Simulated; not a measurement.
Potential energy curve for SMILES C#C (C2H2), singlet. The C1–H4 bond (C1 also carries C; H4 carries nothing else) is varied alone, starting from the PBE0/def2-TZVP optimised geometry.

RKS-PBE = unnamed code with restricted PBE/cc-pVTZ; UKS-PBE = unnamed code with unrestricted PBE/cc-pVTZ; RKS-B3LYP = restricted B3LYP/cc-pVTZ run with an electronic-structure code; MRCISD+Q = FIC MRCISD+Q on CASSCF(10,10)/cc-pVTZ, frozen core run with an electronic-structure code.

Energies relative to the lowest point of each curve near equilibrium, in eV; the last columns give the difference from MRCISD+Q:

| R / Å | RKS-PBE | UKS-PBE | RKS-B3LYP | MRCISD+Q | RKS-PBE − MRCISD+Q | UKS-PBE − MRCISD+Q | RKS-B3LYP − MRCISD+Q |
|---|---|---|---|---|---|---|---|
| 0.80 | 2.450 | 2.450 | 2.355 | 2.395 | 0.055 | 0.055 | -0.040 |
| 0.86 | 1.293 | 1.293 | 1.221 | 1.246 | 0.047 | 0.047 | -0.025 |
| 0.91 | 0.673 | 0.673 | 0.620 | 0.635 | 0.038 | 0.038 | -0.015 |
| 0.95 | 0.347 | 0.347 | 0.309 | 0.318 | 0.029 | 0.029 | -0.009 |
| 0.99 | 0.141 | 0.141 | 0.117 | 0.122 | 0.019 | 0.019 | -0.005 |
| 1.02 | 0.051 | 0.051 | 0.037 | 0.040 | 0.011 | 0.011 | -0.002 |
| 1.06 | 0.000 | 0.000 | 0.000 | 0.000 | 0.000 | 0.000 | 0.000 |
| 1.10 | 0.014 | 0.014 | 0.027 | 0.026 | -0.011 | -0.011 | 0.002 |
| 1.13 | 0.060 | 0.060 | 0.082 | 0.079 | -0.020 | -0.020 | 0.003 |
| 1.17 | 0.158 | 0.158 | 0.193 | 0.188 | -0.031 | -0.031 | 0.004 |
| 1.24 | 0.407 | 0.407 | 0.463 | 0.456 | -0.049 | -0.049 | 0.007 |
| 1.32 | 0.774 | 0.774 | 0.852 | 0.842 | -0.068 | -0.068 | 0.010 |
| 1.45 | 1.465 | 1.465 | 1.577 | 1.556 | -0.092 | -0.092 | 0.021 |
| 1.61 | 2.354 | 2.354 | 2.507 | 2.457 | -0.104 | -0.104 | 0.050 |
| 1.76 | 3.149 | 3.149 | 3.339 | 3.239 | -0.090 | -0.090 | 0.100 |
| 1.94 | 4.007 | 4.007 | 4.240 | 4.041 | -0.034 | -0.034 | 0.199 |
| 2.12 | 4.743 | 4.738 | 5.019 | 4.672 | 0.071 | 0.066 | 0.347 |
| 2.35 | 5.510 | 5.317 | 5.841 | 5.236 | 0.274 | 0.080 | 0.605 |
| 2.61 | 6.171 | 5.642 | 6.563 | 5.609 | 0.563 | 0.034 | 0.955 |
| 2.93 | 6.747 | 5.830 | 7.210 | 5.823 | 0.924 | 0.007 | 1.387 |
| 3.22 | 7.102 | 5.908 | 7.623 | 5.902 | 1.200 | 0.006 | 1.721 |
| 3.71 | 7.463 | 5.960 | 8.066 | 5.944 | 1.519 | 0.016 | 2.122 |

RKS-PBE is furthest from MRCISD+Q at 3.71 (1.519 eV, above); its mean absolute difference over the points is 0.239 eV.

UKS-PBE is furthest from MRCISD+Q at 1.61 (-0.104 eV, below); its mean absolute difference over the points is 0.041 eV.

RKS-B3LYP is furthest from MRCISD+Q at 3.71 (2.122 eV, above); its mean absolute difference over the points is 0.347 eV.

The restricted form behind RKS-PBE, RKS-B3LYP keeps the bonding electrons paired and can't separate into open-shell fragments. The unrestricted determinant behind UKS-PBE is spin-contaminated at 2.12 to 3.71 Å (<S²> up to 1.0, against 0.00 for a pure singlet).
